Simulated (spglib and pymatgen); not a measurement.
Space group R-3, hexagonal axes (No. 148); a = b = 13.1438 Å, c = 8.9107 Å, α = β = 90.00°, γ = 120.00°

```csv
atom,site,symmetry,x,y,z
Pd,18f,1,0.1668,0.0667,0.1533
Cl,18f,1,0.0334,0.2643,0.0006
Cl,18f,1,0.0992,0.1654,0.3020
```

### Question
Which reflections appear in the electron diffraction pattern down [1 -1 0]?

### Answer
one of each Friedel pair, out to 0.57 1/Å (kinematic intensities, thin crystal, no double diffraction; above 0.5 % of the strongest):

| hkl | g (1/Å) | d (Å) | I (%) |
|---|---|---|---|
| 110 | 0.152 | 6.572 | 33 |
| 220 | 0.304 | 3.286 | 100 |
| 003 | 0.337 | 2.970 | 2.8 |
| 113 | 0.369 | 2.707 | 27 |
| 1 1 -3 | 0.369 | 2.707 | 16 |
| 223 | 0.454 | 2.203 | 1.2 |
| 2 2 -3 | 0.454 | 2.203 | 6.4 |
| 330 | 0.456 | 2.191 | 6.5 |
| 333 | 0.567 | 1.763 | 20 |
| 3 3 -3 | 0.567 | 1.763 | 5.4 |

Structure: Materials Project mp-29487, relaxed with DFT. (spglib and pymatgen; tolerance 0.01 Å.)
